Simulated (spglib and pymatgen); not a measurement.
NaFeP₂O₇: a form to analyse

```yaml
crystal:
  lattice:
    - [4.90523, 0.00000, 0.00000]
    - [0.00000, 8.25684, 0.00000]
    - [-2.10877, 0.00000, 6.85119]
  atoms:
    - { symbol: Na, position: [0.77240, 0.08470, 0.26270] }
    - { symbol: Na, position: [0.22760, 0.58470, 0.73730] }
    - { symbol: Fe, position: [0.21910, 0.00090, 0.73490] }
    - { symbol: Fe, position: [0.78090, 0.50090, 0.26510] }
    - { symbol: P, position: [0.61510, 0.80620, 0.50400] }
    - { symbol: P, position: [0.38490, 0.30620, 0.49600] }
    - { symbol: P, position: [0.76930, 0.23460, 0.88730] }
    - { symbol: P, position: [0.23070, 0.73460, 0.11270] }
    - { symbol: O, position: [0.96700, 0.69070, 0.17250] }
    - { symbol: O, position: [0.03300, 0.19070, 0.82750] }
    - { symbol: O, position: [0.84220, 0.33650, 0.07320] }
    - { symbol: O, position: [0.15780, 0.83650, 0.92680] }
    - { symbol: O, position: [0.84210, 0.93860, 0.54670] }
    - { symbol: O, position: [0.15790, 0.43860, 0.45330] }
    - { symbol: O, position: [0.73580, 0.63590, 0.49750] }
    - { symbol: O, position: [0.26420, 0.13590, 0.50250] }
    - { symbol: O, position: [0.58200, 0.31330, 0.36640] }
    - { symbol: O, position: [0.41800, 0.81330, 0.63360] }
    - { symbol: O, position: [0.40830, 0.58550, 0.09140] }
    - { symbol: O, position: [0.59170, 0.08550, 0.90860] }
    - { symbol: O, position: [0.42990, 0.85280, 0.27990] }
    - { symbol: O, position: [0.57010, 0.35280, 0.72010] }
```

Task: Give it as an XYZ file.

Result: 
```xyz
22
Lattice="4.9052 0.0000 0.0000 0.0000 8.2568 0.0000 -2.1088 0.0000 6.8512" Properties=species:S:1:pos:R:3 pbc="T T T"
Na     3.2348     0.6994     1.7998
Na    -0.4384     4.8278     5.0514
Fe    -0.4750     0.0074     5.0349
Fe     3.2715     4.1359     1.8162
P      1.9544     6.6567     3.4530
P      0.8421     2.5282     3.3982
P      1.9025     1.9371     6.0791
P      0.8940     6.0655     0.7721
O      4.3796     5.7030     1.1818
O     -1.5831     1.5746     5.6694
O      3.9768     2.7784     0.5015
O     -1.1804     6.9068     6.3497
O      2.9778     7.7499     3.7455
O     -0.1814     3.6215     3.1056
O      2.5602     5.2505     3.4085
O      0.2363     1.1221     3.4427
O      2.0822     2.5869     2.5103
O      0.7143     6.7153     4.3409
O      1.8101     4.8344     0.6262
O      0.9864     0.7060     6.2250
O      1.5185     7.0414     1.9176
O      1.2779     2.9130     4.9335
```

The structure is the DFT-relaxed one (GGA, GGA+U or r2SCAN) of Materials Project entry mp-752506. Worked out with spglib and pymatgen to 0.01 Å.
